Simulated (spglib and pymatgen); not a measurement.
A powder of Er3Ga2 is tetragonal.

Simulated powder pattern, Cu Kα, λ = 1.54184 Å (kinematic, ideal powder, no thermal factors, no anomalous dispersion; the 18 strongest lines at most, above 1 %, up to 2θ = 90°):

| 2θ (°) | I/Imax (%) |
|---|---|
| 24.36 | 18 |
| 25.22 | 12 |
| 27.47 | 11 |
| 28.74 | 12 |
| 32.79 | 85 |
| 33.01 | 23 |
| 33.16 | 31 |
| 33.66 | 38 |
| 34.86 | 100 |
| 35.01 | 28 |
| 35.34 | 20 |
| 36.90 | 16 |
| 37.24 | 31 |
| 39.98 | 11 |
| 55.00 | 19 |
| 56.69 | 17 |
| 56.79 | 19 |
| 62.70 | 21 |

Problem. Assign Miller indices and find the cell.

Solution. Centring I, a = b = 11.4621 Å, c = 14.6175 Å, α = β = γ = 90.00°. Lines: 24.36° (004), 25.22° (213), 27.47° (312), 28.74° (321), 32.79° (411), 33.01° (224), 33.16° (330), 33.66° (323), 34.86° (314), 35.01° (420), 35.34° (215), 36.90° (006), 37.24° (413), 39.98° (404), 55.00° (417), 56.69° (624), 56.79° (710)+(550), 62.70° (714)+(554). The structure behind the pattern has space group I4/mcm (No. 140); the lines alone need not fix it.

Structure: Materials Project mp-1198546, relaxed with DFT. Worked out with spglib and pymatgen to 0.01 Å.
